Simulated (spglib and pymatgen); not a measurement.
Space group P2₁/c (No. 14); a = 7.4330 Å, b = 7.4702 Å, c = 7.4476 Å, α = γ = 90.00°, β = 119.71°

```csv
atom,site,symmetry,x,y,z
Mg,2a,-1,0.0000,0.0000,0.0000
Ti,4e,1,0.2666,0.2785,0.2944
P,4e,1,0.7554,0.3798,0.0056
O,4e,1,0.5572,0.2329,0.4282
O,4e,1,0.0591,0.7496,0.4142
O,4e,1,0.2610,0.5066,0.1753
O,4e,1,0.2137,0.0042,0.3140
O,4e,1,0.2314,0.3422,0.4999
```

Compute the powder pattern for Ag Kα radiation (λ = 0.560885 Å).

Simulated powder pattern, Ag Kα, λ = 0.560885 Å (kinematic, ideal powder, no thermal factors, no anomalous dispersion; the 30 strongest lines at most, above 1 %, up to 2θ = 30°):

| 2θ (°) | d (Å) | I/Imax (%) | hkl |
|---|---|---|---|
| 4.98 | 6.456 | 6.9 | (100) |
| 6.58 | 4.890 | 8.7 | (011) |
| 6.58 | 4.885 | 26 | (110) |
| 8.61 | 3.735 | 13 | (020) |
| 9.63 | 3.342 | 6.5 | (111) |
| 9.65 | 3.333 | 100 | (-1 1 2) |
| 9.67 | 3.327 | 34 | (-2 1 1) |
| 9.95 | 3.234 | 9.5 | (120)+(021) |
| 9.96 | 3.230 | 37 | (-1 2 1) |
| 9.97 | 3.228 | 53 | (200) |
| 12.19 | 2.642 | 21 | (121) |
| 12.21 | 2.637 | 9.2 | (-1 2 2) |
| 13.87 | 2.323 | 18 | (130)+(211) |
| 15.57 | 2.070 | 8.4 | (-1 3 2) |
| 15.59 | 2.068 | 20 | (310)+(-2 3 1) |
| 15.80 | 2.040 | 6.6 | (-3 2 1)+(-2 2 3) |
| 17.27 | 1.868 | 6.9 | (040)+(023) |
| 17.33 | 1.862 | 7.9 | (-2 0 4) |
| 17.86 | 1.807 | 5.8 | (-2 1 4) |
| 19.38 | 1.666 | 14 | (-2 2 4) |
| 19.41 | 1.664 | 11 | (-4 2 2) |
| 19.81 | 1.630 | 8.0 | (033) |
| 19.84 | 1.628 | 14 | (330) |
| 19.97 | 1.617 | 10 | (042)+(004) |
| 20.00 | 1.615 | 16 | (-2 4 2) |
| 20.01 | 1.614 | 14 | (400) |
| 22.22 | 1.456 | 5.8 | (312)+(051) |
| 24.52 | 1.321 | 18 | (242)+(124) |
| 24.58 | 1.317 | 6.4 | (-4 4 2) |
| 26.52 | 1.223 | 5.8 | (-5 3 4)+(061) |

Structure: Materials Project mp-561065, relaxed with DFT. (spglib and pymatgen; tolerance 0.01 Å.)
